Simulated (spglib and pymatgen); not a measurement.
**Nd₆Zn₄Pd₁₃: a form to analyse**

```
CELL_PARAMETERS angstrom
     -4.85405     4.85405     4.85405
      4.85405    -4.85405     4.85405
      4.85405     4.85405    -4.85405
ATOMIC_POSITIONS crystal
  Nd 0.69722 0.69722 0.00000
  Nd 0.30278 0.30278 0.00000
  Nd 0.00000 0.69722 0.69722
  Nd 0.00000 0.30278 0.30278
  Nd 0.69722 0.00000 0.69722
  Nd 0.30278 0.00000 0.30278
  Zn 0.00000 0.00000 0.50000
  Zn 0.00000 0.50000 0.00000
  Zn 0.50000 0.50000 0.50000
  Zn 0.50000 0.00000 0.00000
  Pd 0.33108 0.33108 0.66216
  Pd 0.66892 0.66892 0.33784
  Pd 0.33108 0.66892 0.00000
  Pd 0.66892 0.33108 0.00000
  Pd 0.66216 0.33108 0.33108
  Pd 0.33784 0.66892 0.66892
  Pd 0.00000 0.33108 0.66892
  Pd 0.00000 0.66892 0.33108
  Pd 0.33108 0.66216 0.33108
  Pd 0.66892 0.33784 0.66892
  Pd 0.66892 0.00000 0.33108
  Pd 0.33108 0.00000 0.66892
  Pd 0.00000 0.00000 0.00000
```

### Question
Write the same structure as an XYZ file.

### Answer

```xyz
23
Lattice="-4.8540 4.8540 4.8540 4.8540 -4.8540 4.8540 4.8540 4.8540 -4.8540" Properties=species:S:1:pos:R:3 pbc="T T T"
Nd     0.0000     0.0000     6.7687
Nd     0.0000     0.0000     2.9394
Nd     6.7687     0.0000     0.0000
Nd     2.9394     0.0000     0.0000
Nd     0.0000     6.7687     0.0000
Nd     0.0000     2.9394     0.0000
Zn     2.4270     2.4270    -2.4270
Zn     2.4270    -2.4270     2.4270
Zn     2.4270     2.4270     2.4270
Zn    -2.4270     2.4270     2.4270
Pd     3.2142     3.2142     0.0000
Pd     1.6399     1.6399     4.8540
Pd     1.6399    -1.6399     4.8540
Pd    -1.6399     1.6399     4.8540
Pd     0.0000     3.2142     3.2142
Pd     4.8540     1.6399     1.6399
Pd     4.8540     1.6399    -1.6399
Pd     4.8540    -1.6399     1.6399
Pd     3.2142     0.0000     3.2142
Pd     1.6399     4.8540     1.6399
Pd    -1.6399     4.8540     1.6399
Pd     1.6399     4.8540    -1.6399
Pd     0.0000     0.0000     0.0000
```

Coordinates from mp-1190606 of the Materials Project (computed, not measured). Worked out with spglib and pymatgen to 0.01 Å.
